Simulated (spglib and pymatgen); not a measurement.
```
CELL_PARAMETERS angstrom
      3.94577     0.00000     0.00000
      0.00000     4.90009     0.00000
      0.00000     0.00000     8.48591
ATOMIC_POSITIONS crystal
  La 0.00000 0.00000 0.50000
  Ce 0.00000 0.50000 0.00000
  Ni 0.00000 0.50000 0.32576
  Ni 0.00000 0.50000 0.67424
  Ni 0.00000 0.00000 0.83901
  Ni 0.00000 0.00000 0.16099
  Ni 0.50000 0.50000 0.50000
  Ni 0.50000 0.00000 0.00000
  Ni 0.50000 0.74796 0.24525
  Ni 0.50000 0.25204 0.75475
  Ni 0.50000 0.25204 0.24525
  Ni 0.50000 0.74796 0.75475
```

### Question
Write the same structure as an XYZ file.

### Answer

```xyz
12
Lattice="3.9458 0.0000 0.0000 0.0000 4.9001 0.0000 0.0000 0.0000 8.4859" Properties=species:S:1:pos:R:3 pbc="T T T"
La     0.0000     0.0000     4.2430
Ce     0.0000     2.4500     0.0000
Ni     0.0000     2.4500     2.7644
Ni     0.0000     2.4500     5.7215
Ni     0.0000     0.0000     7.1198
Ni     0.0000     0.0000     1.3661
Ni     1.9729     2.4500     4.2430
Ni     1.9729     0.0000     0.0000
Ni     1.9729     3.6651     2.0812
Ni     1.9729     1.2350     6.4047
Ni     1.9729     1.2350     2.0812
Ni     1.9729     3.6651     6.4047
```

Coordinates from mp-1223428 of the Materials Project (computed, not measured). Worked out with spglib and pymatgen to 0.01 Å.
